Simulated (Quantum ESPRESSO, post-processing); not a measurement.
# KSrCl3 (cubic perovskite type): gap and tunnelling decay against the lattice constant, part 4 of 4

Wanted: energy, gap and decay constants of KSrCl3 (cubic perovskite type) over a range of lattice constants.

Quantum ESPRESSO 7.5; plane-wave DFT, PBE, GBRV ultrasoft pseudopotentials.

So far. Step 6 (Self-consistent run, a = 5.671 Å): The run needed 9 iterations to bring the estimated error under 1e-09 Ry.

The structure was built from a prototype and need not be the compound's stable phase.

## (10) Ground state, a = 6.012 Å

a4.scf.in

```
&control
  prefix = 'a4.scf'
  outdir = './out'
  pseudo_dir = './pseudo'
  calculation = 'scf'
  tprnfor = .true.
/
&system
  ibrav = 0
  nat = 5
  ntyp = 3
  ecutwfc = 40
  ecutrho = 200
  occupations = 'fixed'
  nbnd = 24
/
&electrons
  conv_thr = 1e-09
  mixing_beta = 0.6
  electron_maxstep = 120
/
ATOMIC_SPECIES
  K   39.0983  k_pbe_v1.4.uspp.F.UPF
  Cl  35.4500  cl_pbe_v1.4.uspp.F.UPF
  Sr  87.6200  sr_pbe_v1.uspp.F.UPF
CELL_PARAMETERS angstrom
  6.01200000000000 0.00000000000000 0.00000000000000
  0.00000000000000 6.01200000000000 0.00000000000000
  0.00000000000000 0.00000000000000 6.01200000000000
ATOMIC_POSITIONS crystal
  K   0.000000000000 0.000000000000 0.000000000000
  Cl  0.500000000000 0.500000000000 0.000000000000
  Sr  0.500000000000 0.500000000000 0.500000000000
  Cl  0.500000000000 0.000000000000 0.500000000000
  Cl  0.000000000000 0.500000000000 0.500000000000
K_POINTS automatic
  6 6 6 0 0 0
```

Started as:

```console
$ OMP_NUM_THREADS=1 mpirun -n 4 pw.x -nk 4 -in a4.scf.in > a4.scf.out
```

Log:

```text
[banner, memory and clock lines left out]
Program PWSCF v.7.5 starts
[...]
Message from routine setup:
[...]
number of electrons       =        40.00
     number of Kohn-Sham states=           24
     kinetic-energy cutoff     =      40.0000  Ry
     charge density cutoff     =     200.0000  Ry
[...]
number of k points=    20
[...]
Dense  grid:    69983 G-vectors     FFT dimensions: (  54,  54,  54)
[...]
negative rho (up, down):  1.103E-01 0.000E+00
     Starting wfcs are   33 randomized atomic wfcs
[...]
negative rho (up, down):  1.101E-01 0.000E+00
[...]
estimated scf accuracy    <       0.24197242 Ry
[...]
negative rho (up, down):  1.091E-01 0.000E+00
[...]
estimated scf accuracy    <       0.03297927 Ry
[...]
negative rho (up, down):  1.090E-01 0.000E+00
[...]
estimated scf accuracy    <       0.00223906 Ry
[...]
negative rho (up, down):  1.091E-01 0.000E+00
[...]
estimated scf accuracy    <       0.00008526 Ry
[...]
negative rho (up, down):  1.091E-01 0.000E+00
[...]
estimated scf accuracy    <       0.00000173 Ry
[...]
negative rho (up, down):  1.091E-01 0.000E+00
[...]
estimated scf accuracy    <       0.00000012 Ry
[...]
negative rho (up, down):  1.090E-01 0.000E+00
[...]
estimated scf accuracy    <       0.00000002 Ry
[...]
negative rho (up, down):  1.090E-01 0.000E+00
[...]
estimated scf accuracy    <          1.7E-09 Ry
[...]
negative rho (up, down):  1.090E-01 0.000E+00
[...]
highest occupied, lowest unoccupied level (ev):    -0.3964    3.7089
!    total energy              =    -227.79638578 Ry
     estimated scf accuracy    <          3.9E-11 Ry
[...]
one-electron contribution =     -97.37563208 Ry
     hartree contribution      =      57.85241854 Ry
     xc contribution           =     -55.65072285 Ry
     ewald contribution        =    -132.62244939 Ry
     convergence has been achieved in   9 iterations
     negative rho (up, down):  1.090E-01 0.000E+00
[...]
Total force =     0.000000     Total SCF correction =     0.000000
[...]
```

Elapsed: 18 s, on 4 MPI ranks of Intel Xeon Platinum 8488C (Sapphire Rapids), shared host; peak memory 0.47 GiB.

This step gave:

| Property | Result |
| --- | --- |
| free energy | -3099.3277 eV |
| valence top, on the run's zero | -0.3964 eV |
| conduction bottom, on the run's zero | 3.709 eV |
| gap by band count | 4.105 eV |

## (11) Complex band structure, a = 6.012 Å

a4.cbs.in

```
&inputcond
  outdir = './out'
  prefixl = 'a4.scf'
  band_file = 'a4.cbs'
  ikind = 0
  ewind = 4.0
  epsproj = 1e-05
  nz1 = 7
  energy0 = 7.02
  denergy = -0.27
/
3
  0.00000000 0.00000000 1.00000000
  0.50000000 0.00000000 1.00000000
  0.50000000 0.50000000 1.00000000
31
```

Started as:

```console
$ OMP_NUM_THREADS=1 mpirun -n 4 pwcond.x -in a4.cbs.in > a4.cbs.out
```

Log:

```text
[banner, memory and clock lines left out]
Program PWCOND v.7.5 starts
[citation notice left out]

[...]
./out/a4.scf.save/

[...]
negative rho (up, down):  1.090E-01 0.000E+00
     Reading collected, re-writing distributed wavefunctions

===== INPUT FILE containing the left lead =====

     GEOMETRY:

     lattice parameter (alat)  =      11.3610  a.u.
     the volume                =    1466.4036 (a.u.)^3
     the cross section         =     129.0731 (a.u.)^2
     l of the unit cell        =       1.0000 (alat)
[...]
---  ie =         30  ik =          3
 Nchannels of the left tip =            3
 Right moving states:
   k1(2pi/a)   k2(2pi/a)   E-Ef (eV)
  -0.1408055  -0.0000000  -0.8100000
  -0.2698298  -0.0000000  -0.8100000
  -0.2698298  -0.0000000  -0.8100000
 Left moving states:
   k1(2pi/a)   k2(2pi/a)   E-Ef (eV)
   0.1408055  -0.0000000  -0.8100000
   0.2698298  -0.0000000  -0.8100000
   0.2698298  -0.0000000  -0.8100000

---  E-Ef =   -1.0800000  k =    0.5000000   0.5000000
---  ie =         31  ik =          3
 Nchannels of the left tip =            0
 Right moving states:
   k1(2pi/a)   k2(2pi/a)   E-Ef (eV)
 Left moving states:
   k1(2pi/a)   k2(2pi/a)   E-Ef (eV)

[...]
```

Run time: 8 min. Hardware: 4 MPI ranks; peak memory 0.53 GiB.

Read from the output:

```
peak of the smallest κ at the zone centre : 0.35 Å⁻¹
energy of the peak at the zone centre     : 1.89 eV
peak of the smallest κ at (1/2, 0)        : 0.385 Å⁻¹
peak of the smallest κ at (1/2, 1/2)      : 0.407 Å⁻¹
```

K across = (0, 0) in the cell's reciprocal vectors; values within 0.0025 1/Å of each other count once, columns are sorted by size at each energy, a dash where no further value was kept. Im kz of the slowest decaying states against energy, zero at the highest filled level of the SCF mesh:

| energy (eV) | decay 1 (Å⁻¹) | decay 2 (Å⁻¹) | decay 3 (Å⁻¹) |
| --- | --- | --- | --- |
| -1.08 | 0.408 | 0.486 | 0.703 |
| -0.81 | 0.149 | 0.235 | 0.32 |
| -0.54 | 0.169 | 0.396 | 0.465 |
| -0.27 | 0.171 | 0.184 | 0.481 |
| 0.00 | 0.193 | 0.351 | 0.493 |
| 0.27 | 0.255 | 0.45 | 0.554 |
| 0.54 | 0.291 | 0.506 | 0.569 |
| 0.81 | 0.314 | 0.541 | 0.576 |
| 1.08 | 0.33 | 0.564 | 0.576 |
| 1.35 | 0.341 | 0.573 | 0.578 |
| 1.62 | 0.348 | 0.565 | 0.585 |
| 1.89 | 0.35 | 0.553 | 0.588 |
| 2.16 | 0.349 | 0.539 | 0.587 |
| 2.43 | 0.344 | 0.522 | 0.582 |
| 2.70 | 0.335 | 0.502 | 0.575 |
| 2.97 | 0.319 | 0.482 | 0.564 |
| 3.24 | 0.295 | 0.461 | 0.551 |
| 3.51 | 0.257 | 0.44 | 0.534 |
| 3.78 | 0.199 | 0.421 | 0.515 |
| 4.05 | 0.085 | 0.403 | 0.493 |
| 4.32 | 0.386 | 0.467 | 0.579 |
| 4.59 | 0.369 | 0.437 | 0.556 |
| 4.86 | 0.352 | 0.401 | 0.53 |
| 5.13 | 0.334 | 0.358 | 0.501 |
| 5.40 | 0.304 | 0.314 | 0.468 |
| 5.67 | 0.026 | 0.23 | 0.292 |
| 5.94 | 0.092 | 0.188 | 0.266 |
| 6.21 | 0.173 | 0.235 | 0.327 |
| 6.48 | 0.195 | 0.249 | 0.323 |
| 6.75 | 0.022 | 0.101 | 0.11 |
| 7.02 | 0.148 | 0.154 | 0.189 |

## (12) The series side by side

Energy, gap and decay by lattice constant:

| a (Å) | energy over the lowest (eV a cell) | gap on the mesh (eV) | slowest κ at mid-gap (1/Å) | at k across | peak of κ at the zone centre (1/Å) |
| --- | --- | --- | --- | --- | --- |
| 5.331 | 0.487 | 4.81 | 0.327 | the zone centre | 0.330 |
| 5.501 | 0.112 | 4.63 | 0.336 | the zone centre | 0.337 |
| 5.671 | 0.000 | 4.45 | 0.342 | the zone centre | 0.343 |
| 5.841 | 0.080 | 4.28 | 0.347 | the zone centre | 0.347 |
| 6.012 | 0.300 | 4.11 | 0.349 | the zone centre | 0.350 |

## (13) By hand

Through 10 Å of barrier T ∝ exp(−2κd) is exp(−20 × 0.327) = 0.0014 at a = 5.331 Å and exp(−20 × 0.349) = 0.00093 at 6.012 Å, interfaces aside.

## (14) What came out

* lattice constant of least energy: 5.677 Å
* at a = 5.331 Å: gap, slowest decay at mid-gap: 4.81 eV, 0.327 1/Å
* at a = 5.501 Å: gap, slowest decay at mid-gap: 4.63 eV, 0.336 1/Å
* at a = 5.671 Å: gap, slowest decay at mid-gap: 4.45 eV, 0.342 1/Å
* at a = 5.841 Å: gap, slowest decay at mid-gap: 4.28 eV, 0.347 1/Å
* at a = 6.012 Å: gap, slowest decay at mid-gap: 4.11 eV, 0.349 1/Å

At a = 5.671 Å, the point nearest the energy minimum, the gap is 4.45 eV and the slowest state decays with κ = 0.342 1/Å at mid-gap (PBE, GBRV ultrasoft). A third-order Birch-Murnaghan fit puts the least energy at a = 5.677 Å. As the lattice grows from 5.33 to 6.01 Å the gap falls (4.81 to 4.11 eV) and the slowest decay at mid-gap rises (0.327 to 0.349 1/Å). Of the three points across the current, the slowest decay belongs to the zone centre throughout. In a two-band model κ at mid-gap is 0.5123 √(m* E_g/4) with m* in electron masses; the values here ask for m* of 0.34 to 0.45, while κ/E_g runs from 0.068 to 0.085 1/(Å eV). κ at mid-gap is interpolated between grid points. Where the gap is indirect this mass is a fitting number, not a band mass. The cubic structure is imposed; its stability was not tested, and many such compounds tilt or take other structures. Only three points across the current were solved, and the gap is that of the SCF mesh. A semilocal gap is too small, and so are decay constants deep inside it. Spin-orbit coupling is left out; depending on the atoms that carry the levels of interest, it can split and shift them by tens to hundreds of meV.

[Logs are printed without paths, hosts, clocks, repeated set-up lines and the standing remarks that a program may print on its own settings, such as how far it seeks lower states.]

[Hosts, paths, dates, database ids (printed as entryN), source tags and the programs' standing remarks are cut or masked in the printed files.]

[Maps of the electrostatic potential energy from the unnamed code leave out the sawtooth potential of an applied field or a dipole correction, so their vacuum need not be flat; planar profiles and work functions include it.]
